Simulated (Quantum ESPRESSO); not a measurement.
Quantum ESPRESSO run on CuAu (P1, 2 atoms in the cell): self-consistent single point.

Method: PBE, PSlibrary PAW (PBE) pseudopotentials (plane waves; Quantum ESPRESSO).

The change in words: atoms moved at random. Reference geometry:
```
CELL_PARAMETERS angstrom
      2.80000     0.00000     0.00000
      0.00000     2.80000     0.00000
      0.00000     0.00000     3.67000
ATOMIC_POSITIONS crystal
  Cu 0.00000 0.00000 0.00000
  Au 0.50000 0.50000 0.50000
```

Reference input (self-consistent single point, DFT, PBE, plane waves, PSlibrary PAW (PBE) pseudopotentials): ecutwfc = 50 Ry; ecutrho = 450 Ry; occupations = smearing; smearing = gaussian; degauss = 0.019992 Ry; potentials = {Cu: Cu.pbe-dn-kjpaw_psl.1.0.0.UPF, Au: Au.pbe-n-kjpaw_psl.1.0.0.UPF}; K_POINTS = automatic 12 12 10 0 0 0; conv_thr = 1e-10 Ry. This run's input differs from it in these lines:

```diff
@@ -25,4 +25,4 @@
 ATOMIC_POSITIONS bohr
-Cu    0.000000000    0.000000000    0.000000000
-Au    2.645616574    2.645616574    3.467647439
+Cu   -0.086543409   -0.022096190   -0.042187399
+Au    2.732159984    2.667712764    3.509834837
 K_POINTS automatic
```

Output, abridged:

```
     Self-consistent Calculation

     iteration #  1     ecut=    50.00 Ry     beta= 0.70

     Threshold (ethr) on eigenvalues was too large:
     Diagonalizing with lowered threshold

     total energy              =    -988.12388946 Ry
     estimated scf accuracy    <       0.20282658 Ry

     iteration #  2     ecut=    50.00 Ry     beta= 0.70

     total energy              =    -988.04104892 Ry
     estimated scf accuracy    <       1.07073062 Ry

     iteration #  3     ecut=    50.00 Ry     beta= 0.70

     total energy              =    -988.21989011 Ry
     estimated scf accuracy    <       0.13976281 Ry

   [... 8 blocks of this kind left out ...]

     iteration # 12     ecut=    50.00 Ry     beta= 0.70

     total energy              =    -988.23883820 Ry
     estimated scf accuracy    <          4.0E-10 Ry

     iteration # 13     ecut=    50.00 Ry     beta= 0.70
     End of self-consistent calculation

     Number of k-points >= 100: set verbosity='high' to print the bands.

     the Fermi energy is    14.7838 ev

!    total energy              =    -988.23883820 Ry
     estimated scf accuracy    <          7.0E-11 Ry
     smearing contrib. (-TS)   =      -0.00158234 Ry
     internal energy E=F+TS    =    -988.23725586 Ry

     convergence has been achieved in  13 iterations

     Forces acting on atoms (cartesian axes, Ry/au):

     atom    1 type  1   force =     0.01381744    0.00363330    0.01367890
     atom    2 type  2   force =    -0.01381744   -0.00363330   -0.01367890

     Total force =     0.027973     Total SCF correction =     0.000001

          total   stress  (Ry/bohr**3)                   (kbar)     P=       72.87
   0.00051100   0.00000950   0.00003644           75.17        1.40        5.36
   0.00000950   0.00054263   0.00000961            1.40       79.82        1.41
   0.00003644   0.00000961   0.00043239            5.36        1.41       63.61

   JOB DONE.
```

The run converged in 13 iterations. Against the reference run the free energy rises by 12.5 meV/atom, the pressure goes from 6.69 to 7.29 GPa and the largest force goes from 0.000 to 0.509 eV/Å. The full log also holds: “c_bands:  5 eigenvalues not converged”. The full log also holds: “c_bands:  3 eigenvalues not converged”.

The starting cell has typed, rounded lattice constants, without a prior relaxation at this level. For this run, on top of that: atoms moved at random. Spin-orbit coupling is off. Spin polarisation is off. With a pressure of about 7 GPa the cell is away from its equilibrium volume at this level.

Cost on one core of a shared machine: roughly 3 min.
